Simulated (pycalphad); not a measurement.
All values are pycalphad results on the COST 507 light-alloy database (1999) (1 atm), not direct measurements. The data set is of 1999 and partly superseded. Amounts are mole fractions of atoms.

Q: Give the equilibrium state of Al-0.82Cr (at.%) at 497 °C.

A: 
```
T = 770.00 K, P = 101325 Pa, N = 1 mol of atoms
G = -29160 J/mol, H = 12225 J/mol, S = 53.75 J/(mol K)  (SER reference)
chemical potentials (J/mol): Al -28547, Cr -103293
phase             fraction      x(Al)      x(Cr)
FCC_A1              0.9450     0.9991   0.000911
AL13CR2             0.0550     0.8667     0.1333
```

Q: Give the equilibrium state of Al-0.82Cr (at.%) at 697 °C.

A: LIQUID, fraction 0.959, with 0.29 Cr at.%; AL13CR2, fraction 0.041, with 13.3 Cr at.%.

Database names, with the compositions (at.%) that they take in these runs: AL13CR2: Al 87 Cr 13. FCC_A1 is fcc.
